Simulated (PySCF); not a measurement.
F$_{3}$Si, charge +1, singlet, at a GFN2-xTB geometry (a state made from the parent by changing its charge); PySCF with DF-PBE0/6-311++G**.

The PySCF input:
```python
from pyscf import gto, scf, dft
import numpy

mol = gto.M(
    atom='''
F     1.531045   -0.000161    0.063267
Si   -0.000000   -0.000000    0.000000
F    -0.767195    1.326411    0.012203
F    -0.763851   -1.326250   -0.075470
''',
    basis='6-311++g**',
    charge=1,
    spin=0,
    verbose=4,
    cart=True,
)
print('smallest overlap eigenvalue', numpy.linalg.eigvalsh(mol.intor('int1e_ovlp'))[0])

mf = dft.RKS(mol)
mf.xc = 'pbe0'
mf = mf.density_fit(auxbasis='def2-universal-jkfit')
mf.kernel()
mf.analyze()
```

It wrote (shortened):

```
PySCF version 2.14.0

[INPUT] verbose = 4
[INPUT] num. atoms = 4
[INPUT] num. electrons = 40
[INPUT] charge = 1
[INPUT] spin (= nelec alpha-beta = 2S) = 0
[INPUT] symmetry False subgroup None
[INPUT] Mole.unit = angstrom
[INPUT] Cartesian GTO integrals (6d 10f)
[INPUT] Symbol           X                Y                Z      unit          X                Y                Z       unit  Magmom
[...]
nuclear repulsion = 178.986612816638
number of shells = 44
number of NR pGTOs = 158
number of NR cGTOs = 100
basis = 6-311++g**
ecp = {}
smallest overlap eigenvalue 0.002157789797445152

******** <class 'pyscf.df.df_jk.DFRKS'> ********
method = DFRKS
initial guess = minao
damping factor = 0
level_shift factor = 0
DIIS = <class 'pyscf.scf.diis.CDIIS'>
diis_start_cycle = 1
diis_space = 8
diis_damp = 0
SCF conv_tol = 1e-09
SCF conv_tol_grad = None
SCF max_cycles = 50
direct_scf = False
XC library pyscf.dft.libxc version 7.1.2
    S. Lehtola, C. Steigemann, M. J. T. Oliveira, and M. A. L. Marques,  SoftwareX 7, 1–5 (2018)
XC functionals = pbe0
    C. Adamo and V. Barone,  J. Chem. Phys. 110, 6158 (1999)
    M. Ernzerhof and G. E. Scuseria,  J. Chem. Phys. 110, 5029 (1999)
radial grids:
    Treutler-Ahlrichs [JCP 102, 346 (1995); DOI:10.1063/1.469408] (M4) radial grids

becke partition: Becke, JCP 88, 2547 (1988); DOI:10.1063/1.454033
pruning grids: <function nwchem_prune>
grids dens level: 3
symmetrized grids: False
atomic radii adjust function: <function treutler_atomic_radii_adjust>
small_rho_cutoff = 0
Set gradient conv threshold to 3.16228e-05
Initial guess from minao.
tot grids = 61968
******** <class 'pyscf.df.df.DF'> ********
auxbasis = def2-universal-jkfit
init E= -589.308161708519
[...]
cycle= 1 E= -588.35839006375  delta_E= 0.95  |g|= 0.867  |ddm|= 1.95
[...]
cycle= 2 E= -588.204243507573  delta_E= 0.154  |g|=  1.4  |ddm|= 1.61
[...]
cycle= 3 E= -588.489410067515  delta_E= -0.285  |g|= 0.0754  |ddm|= 0.878
[...]
cycle= 4 E= -588.490086171953  delta_E= -0.000676  |g|= 0.00803  |ddm|= 0.0575
[...]
cycle= 5 E= -588.490090872102  delta_E= -4.7e-06  |g|= 0.0011  |ddm|= 0.00491
[...]
cycle= 6 E= -588.490090983777  delta_E= -1.12e-07  |g|= 0.00022  |ddm|= 0.000594
[...]
cycle= 7 E= -588.490090989077  delta_E= -5.3e-09  |g|= 2.39e-05  |ddm|= 0.000166
[...]
cycle= 8 E= -588.490090989166  delta_E= -8.98e-11  |g|= 3.05e-06  |ddm|= 1.55e-05
[...]
Extra cycle  E= -588.490090989165  delta_E= 1.14e-12  |g|= 4.86e-06  |ddm|= 3.92e-06
converged SCF energy = -588.490090989165
**** SCF Summaries ****
Total Energy =                        -588.490090989165310
Nuclear Repulsion Energy =             178.986612816638427
One-electron Energy =                -1162.548451789233013
Two-electron Energy =                  395.071747983429248
Two-electron Coulomb Energy =          446.803796594317078
DFT Exchange-Correlation Energy =      -51.732048610887816
HOMO-LUMO gap [eV] =                    10.421878985590848
**** MO energy ****
[...]
WARN: Weak orthogonality for localized orbitals 3.811585132125759e-08

 ** Mulliken pop on meta-lowdin orthogonal AOs  **
 ** Mulliken pop  **
 ** Mulliken atomic charges  **
charge of    0F =     -0.34879
charge of    1Si =      2.04582
charge of    2F =     -0.34852
charge of    3F =     -0.34852

WARN: System has nonzero charge 1; the dipole moment is origin-dependent.
Location of origin: [0. 0. 0.]

Dipole moment(X, Y, Z, Debye):  0.00000,  0.00001,  0.00000
```
